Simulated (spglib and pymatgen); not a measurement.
PrBrO structure problem

A powder of PrBrO is tetragonal.

Simulated powder pattern, Mo Kα, λ = 0.71073 Å (kinematic, ideal powder, no thermal factors, no anomalous dispersion; the 18 strongest lines at most, above 1 %, up to 2θ = 45°):

```tsv
2θ (°)	I/Imax (%)
5.33	12
11.31	11
14.11	52
14.62	100
17.72	11
20.00	28
21.42	5.1
23.69	11
24.86	46
25.75	17
28.43	9.8
29.48	8.2
31.19	9.6
31.87	11
32.11	11
38.12	12
38.74	9.0
43.42	7.9
```

Assign Miller indices and find the cell.

Centring P, a = b = 4.0925 Å, c = 7.6433 Å, α = β = γ = 90.00°. Lines: 5.33° (001), 11.31° (101), 14.11° (110), 14.62° (102), 17.72° (112), 20.00° (200), 21.42° (113), 23.69° (104), 24.86° (212), 25.75° (114), 28.43° (220), 29.48° (204), 31.19° (214), 31.87° (310), 32.11° (302), 38.12° (322), 38.74° (314), 43.42° (412). The structure behind the pattern has space group P4/nmm, origin choice 1 (No. 129); the lines alone need not fix it.

Structure: Materials Project mp-975666, relaxed with DFT. Analysis: spglib and pymatgen, 0.01 Å.
